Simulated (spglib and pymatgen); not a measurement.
## LiFeF₄: a form to analyse

```cif
data_F8Fe2Li2
_chemical_formula_sum 'Li2 Fe2 F8'
_space_group_name_H-M_alt 'P2/c'
_space_group_IT_number 13
_space_group_name_Hall '-P 2yc'
_cell_length_a 5.52030
_cell_length_b 5.62480
_cell_length_c 5.47197
_cell_angle_alpha 90.000
_cell_angle_beta 118.116
_cell_angle_gamma 90.000
loop_
_atom_site_label
_atom_site_type_symbol
_atom_site_symmetry_multiplicity
_atom_site_Wyckoff_symbol
_atom_site_fract_x
_atom_site_fract_y
_atom_site_fract_z
_atom_site_occupancy
Li1 Li 2 f 0.50000 0.59474 0.25000 1
Fe1 Fe 2 e 0.00000 0.14351 0.75000 1
F1 F 4 g 0.20155 0.11606 0.52584 1
F2 F 4 g 0.27678 0.63230 0.45540 1
```

Problem. With the formal charges Li +1, Fe +3, F -1, give the electrostatic site potentials and the Ewald energy per formula unit.

Solution. Ewald energy -76.23 eV per LiFeF4 (-7355 kJ/mol). Potentials: Li (2f) -14.42 V, Fe (2e) -28.43 V, F (4g at 0.202, 0.116, 0.526) 14.29 V, F (4g at 0.277, 0.632, 0.455) 12.08 V (zero of potential: the cell average). This is the point-charge term alone, without repulsion, polarisation or covalency.

Coordinates from mp-2411702 of the Materials Project (computed, not measured). Worked out with spglib and pymatgen to 0.01 Å.
